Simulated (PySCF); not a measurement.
Gas-phase reaction: InBr3 + 4 InCl → 3 InBr + 2 InCl2

Computed with PySCF (xtb for GFN2) and rigid-rotor harmonic-oscillator thermochemistry at 1 bar. † marks an energy on the PBE0/def2-TZVP geometry and frequencies; other levels use their own. MP2 freezes the core. Open shells (unrestricted): InCl2 (multiplicity 2); the rest are closed-shell singlets. GFN2 has no spin-polarisation term. In: scalar-relativistic def2 core potential, no spin-orbit coupling. Br: all electrons, no relativistic terms. InCl2: computed as isolated molecules; such fragments, hydroxides, amides, oligomers or adducts are transient or little studied in the gas. MP2 isn't extrapolated to the basis-set limit.

PBE0/def2-TZVP gives ΔH°(298 K) = 168 kJ.

**Question.** What do GFN2-xTB, HF/def2-TZVP†, MP2/def2-TZVPP† give?

**Answer.** GFN2-xTB: 124 kJ; HF/def2-TZVP†: 127 kJ; MP2/def2-TZVPP†: 207 kJ. For scale, ΔH°(298 K) is 168 kJ at this level, 187 kJ at ωB97M-V/def2-TZVP†, and runs from 124 to 207 kJ over the 18 levels computed († marks an energy on the PBE0/def2-TZVP geometry).
